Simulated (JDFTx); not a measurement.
An input for JDFTx (a modified build) (Li2Pd(0001), soft-sphere model, water, 2 M NaCl; bohr, hartree) and the course of its log:

```
lattice \
  7.9465253291 -3.9732626740 0.0000000000 \
  0.0000000000 6.8818928045 0.0000000000 \
  0.0000000000 0.0000000000 45.3534269910
coords-type Lattice
ion Li 0.6666666667 0.3333333333 -0.1116608330 0
ion Li 0.3333333333 0.6666666667 -0.1116608330 0
ion Li 0.6666666667 0.3333333333 0.0000000000 0
ion Li 0.3333333333 0.6666666667 0.0000000000 0
ion Li 0.6666666667 0.3333333333 0.1116608330 0
ion Li 0.3333333333 0.6666666667 0.1116608330 0
ion Pd 0.0000000000 0.0000000000 -0.1637945571 0
ion Pd 0.0000000000 0.0000000000 -0.0558304170 0
ion Pd 0.0000000000 0.0000000000 0.0558304170 0
ion Pd 0.0000000000 0.0000000000 0.1637945571 0
ion-species pseudo/li_pbe_v1.4.upf
ion-species pseudo/pd_pbe_v1.4.upf
elec-cutoff 20 100
elec-ex-corr gga-PBE
coulomb-interaction Slab 001
coulomb-truncation-embed 0 0 0
kpoint-folding 6 6 1
elec-smearing Fermi 0.01
elec-n-bands 57
target-mu -0.056594
electronic-scf nIterations 100 energyDiffThreshold 1e-07
fluid LinearPCM
pcm-variant SoftSphere
fluid-solvent H2O
fluid-cation Na+ 2
fluid-anion Cl- 2
fluid-minimize nIterations 400 knormThreshold 1e-12
wavefunction read f2.wfns
elec-initial-eigenvals f2.eigenvals
elec-initial-fillings read f2.fillings
fluid-initial-state f2.fluidState
dump-name f2_u0.$VAR
dump End State Ecomponents EigStats BandEigs Forces ElecDensity IonicPositions Fillings Kpoints Dtot FluidDebug BoundCharge FluidDensity
```

```
[one cycle in 5 is shown, and the last three; fluid-solver lines are left out]
	FillingsUpdate:  mu: -0.056594000  nElectrons: 85.239034
SCF: Cycle:  0   G: -423.247857523591563   dG: +6.205e-02   |Residual|: 1.685e-01   |deigs|: 9.419e-07
	FillingsUpdate:  mu: -0.056594000  nElectrons: 84.446768
SCF: Cycle:  5   G: -423.330891168233848   dG: +5.024e-03   |Residual|: 5.332e-02   |deigs|: 2.645e-03
	FillingsUpdate:  mu: -0.056594000  nElectrons: 84.205317
SCF: Cycle: 10   G: -423.323915268810879   dG: -6.676e-03   |Residual|: 8.198e-02   |deigs|: 1.715e-03
	FillingsUpdate:  mu: -0.056594000  nElectrons: 83.993408
SCF: Cycle: 15   G: -423.326947899374090   dG: +1.358e-02   |Residual|: 2.808e-02   |deigs|: 7.861e-03
	FillingsUpdate:  mu: -0.056594000  nElectrons: 85.552510
SCF: Cycle: 20   G: -423.352729902917304   dG: +4.976e-03   |Residual|: 1.116e-02   |deigs|: 2.919e-03
	FillingsUpdate:  mu: -0.056594000  nElectrons: 86.304266
SCF: Cycle: 25   G: -423.357595220514327   dG: -1.019e-03   |Residual|: 2.128e-02   |deigs|: 1.416e-03
	FillingsUpdate:  mu: -0.056594000  nElectrons: 86.457478
SCF: Cycle: 30   G: -423.362664444211021   dG: -2.448e-03   |Residual|: 2.053e-02   |deigs|: 1.587e-03
	FillingsUpdate:  mu: -0.056594000  nElectrons: 85.998530
SCF: Cycle: 35   G: -423.359665259535063   dG: +1.824e-03   |Residual|: 1.233e-02   |deigs|: 2.013e-03
	FillingsUpdate:  mu: -0.056594000  nElectrons: 84.366809
SCF: Cycle: 40   G: -423.331034133237722   dG: -5.730e-03   |Residual|: 4.580e-02   |deigs|: 3.046e-03
	FillingsUpdate:  mu: -0.056594000  nElectrons: 84.256346
SCF: Cycle: 45   G: -423.330957478500693   dG: -1.444e-04   |Residual|: 2.985e-02   |deigs|: 2.981e-04
	FillingsUpdate:  mu: -0.056594000  nElectrons: 84.664043
SCF: Cycle: 50   G: -423.340022122083099   dG: +2.608e-03   |Residual|: 7.824e-03   |deigs|: 2.491e-03
	FillingsUpdate:  mu: -0.056594000  nElectrons: 84.677192
SCF: Cycle: 55   G: -423.339626154370080   dG: -1.409e-03   |Residual|: 7.964e-03   |deigs|: 9.532e-04
	FillingsUpdate:  mu: -0.056594000  nElectrons: 85.754705
SCF: Cycle: 60   G: -423.355182588606795   dG: -3.319e-03   |Residual|: 1.556e-02   |deigs|: 2.019e-03
	FillingsUpdate:  mu: -0.056594000  nElectrons: 84.267013
SCF: Cycle: 65   G: -423.330922896222830   dG: +9.254e-03   |Residual|: 2.746e-02   |deigs|: 5.740e-03
	FillingsUpdate:  mu: -0.056594000  nElectrons: 86.008270
SCF: Cycle: 70   G: -423.361683547254643   dG: -8.297e-04   |Residual|: 1.523e-02   |deigs|: 2.589e-04
	FillingsUpdate:  mu: -0.056594000  nElectrons: 86.338388
SCF: Cycle: 75   G: -423.365485541085206   dG: -6.919e-04   |Residual|: 1.691e-02   |deigs|: 2.206e-04
	FillingsUpdate:  mu: -0.056594000  nElectrons: 85.315046
SCF: Cycle: 80   G: -423.351831260770837   dG: -6.676e-03   |Residual|: 1.223e-02   |deigs|: 3.605e-03
	FillingsUpdate:  mu: -0.056594000  nElectrons: 85.360462
SCF: Cycle: 85   G: -423.348729451163422   dG: +1.388e-03   |Residual|: 9.350e-03   |deigs|: 7.575e-04
	FillingsUpdate:  mu: -0.056594000  nElectrons: 85.288536
SCF: Cycle: 90   G: -423.346832060133465   dG: -1.082e-03   |Residual|: 1.035e-02   |deigs|: 6.815e-04
	FillingsUpdate:  mu: -0.056594000  nElectrons: 84.745085
SCF: Cycle: 95   G: -423.338267660542897   dG: +2.413e-03   |Residual|: 1.946e-02   |deigs|: 1.468e-03
	FillingsUpdate:  mu: -0.056594000  nElectrons: 85.424372
SCF: Cycle: 97   G: -423.352001542032156   dG: -1.524e-02   |Residual|: 1.108e-02   |deigs|: 8.267e-03
	FillingsUpdate:  mu: -0.056594000  nElectrons: 86.360652
SCF: Cycle: 98   G: -423.363146120851184   dG: -1.114e-02   |Residual|: 1.817e-02   |deigs|: 5.414e-03
	FillingsUpdate:  mu: -0.056594000  nElectrons: 86.746408
SCF: Cycle: 99   G: -423.368971868395420   dG: -5.826e-03   |Residual|: 2.142e-02   |deigs|: 2.238e-03
SCF: None of the convergence criteria satisfied after 100 iterations.
IonicMinimize: Iter:   0  G: -423.368971868395420  |grad|_K:  0.000e+00
IonicMinimize: Converged (|grad|_K<1.000000e-04).
```

This run gave no converged result. The electronic loop ended without meeting its threshold, so the last energy, electron count and forces aren't results.
